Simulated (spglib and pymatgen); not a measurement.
```cif
data_FeIrO6Sr2
_chemical_formula_sum 'Sr2 Fe1 Ir1 O6'
_space_group_name_H-M_alt 'P-1'
_space_group_IT_number 2
_space_group_name_Hall '-P 1'
_cell_length_a 5.55535
_cell_length_b 5.55811
_cell_length_c 5.56072
_cell_angle_alpha 60.129
_cell_angle_beta 60.496
_cell_angle_gamma 60.288
loop_
_atom_site_label
_atom_site_type_symbol
_atom_site_symmetry_multiplicity
_atom_site_Wyckoff_symbol
_atom_site_fract_x
_atom_site_fract_y
_atom_site_fract_z
_atom_site_occupancy
Sr1 Sr 2 i 0.24928 0.24980 0.25112 1
Fe1 Fe 1 h 0.50000 0.50000 0.50000 1
Ir1 Ir 1 a 0.00000 0.00000 0.00000 1
O1 O 2 i 0.76294 0.22183 0.27460 1
O2 O 2 i 0.29034 0.75709 0.20654 1
O3 O 2 i 0.21642 0.28022 0.73499 1
```

Problem. Which lines does a powder of this crystal give with Cu Kα radiation (λ = 1.54184 Å)?

Solution. Simulated powder pattern, Cu Kα, λ = 1.54184 Å (kinematic, ideal powder, no thermal factors, no anomalous dispersion; the 30 strongest lines at most, above 1 %, up to 2θ = 90°):

| 2θ (°) | I/Imax (%) | hkl |
|---|---|---|
| 19.46 | 38 | (100) |
| 19.47 | 36 | (001) |
| 19.52 | 37 | (010) |
| 19.61 | 36 | (111) |
| 22.51 | 18 | (011) |
| 31.97 | 99 | (-1 0 1) |
| 32.08 | 99 | (1 -1 0) |
| 32.14 | 100 | (0 -1 1) |
| 32.20 | 99 | (112) |
| 32.21 | 99 | (121) |
| 32.23 | 100 | (211) |
| 37.92 | 36 | (201)+(120) |
| 45.95 | 63 | (022) |
| 46.09 | 62 | (220) |
| 46.23 | 61 | (202) |
| 57.00 | 21 | (-2 1 1) |
| 57.09 | 21 | (013) |
| 57.12 | 21 | (1 1 -2) |
| 57.15 | 20 | (310) |
| 57.25 | 20 | (031) |
| 57.29 | 20 | (301) |
| 57.33 | 41 | (1 -2 1)+(103) |
| 57.35 | 20 | (130) |
| 57.46 | 20 | (233) |
| 57.54 | 19 | (332) |
| 57.59 | 20 | (323) |
| 66.83 | 18 | (-2 0 2) |
| 67.08 | 18 | (2 -2 0) |
| 67.36 | 18 | (224) |
| 67.40 | 19 | (242) |

Coordinates from mp-1208946 of the Materials Project (computed, not measured). Analysis: spglib and pymatgen, 0.01 Å.
